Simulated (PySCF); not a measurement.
Gas-phase reaction: 2 AlH3 + 6 Cl → 2 AlCl3 + 3 H2

Method: PySCF energies plus ideal-gas RRHO corrections (1 bar). † marks an energy on the PBE0/def2-TZVP geometry and frequencies; other levels use their own. MP2 freezes the core. 6-31G* has spherical d functions here. Open shells (unrestricted): Cl (multiplicity 2, electronic degeneracy 6); the rest are closed-shell singlets. Spin-orbit splitting is ignored; it lowers the true energy and changes the entropy of Cl. B3LYP is the form with VWN-RPA correlation. AlH3: computed as isolated molecules; such fragments, hydroxides, amides, oligomers or adducts are transient or little studied in the gas. MP2 isn't extrapolated to the basis-set limit; its ΔH°(298 K) is -2079.9 kJ in def2-SVP and -2228.8 kJ in def2-TZVPP. The harmonic model lacks anharmonicity and excited electronic states, which grow with temperature; levels with a mode under 35 cm⁻¹ are left out.

ΔH° and ΔS° at 298 K: B3LYP/6-31G* -2006 kJ, -406 J/K; HF/def2-TZVP† -1672 kJ, -406 J/K; M06-2X/def2-TZVP† -2207 kJ, -406 J/K; MP2/def2-SVP† -2080 kJ, -406 J/K.

With the heat capacities included, give log10 K (1 bar) at 600, 800, 1200, 1600, 2500 K from B3LYP/6-31G*, HF/def2-TZVP†, M06-2X/def2-TZVP†, MP2/def2-SVP†.


| T (K) | B3LYP/6-31G* | HF/def2-TZVP† | M06-2X/def2-TZVP† | MP2/def2-SVP† |
|---|---|---|---|---|
| 600 | 153.7 | 124.5 | 171.1 | 160.0 |
| 800 | 110.1 | 88.2 | 123.2 | 114.9 |
| 1200 | 66.5 | 51.9 | 75.2 | 69.7 |
| 1600 | 44.6 | 33.7 | 51.2 | 47.0 |
| 2500 | 20.9 | 13.9 | 25.1 | 22.4 |
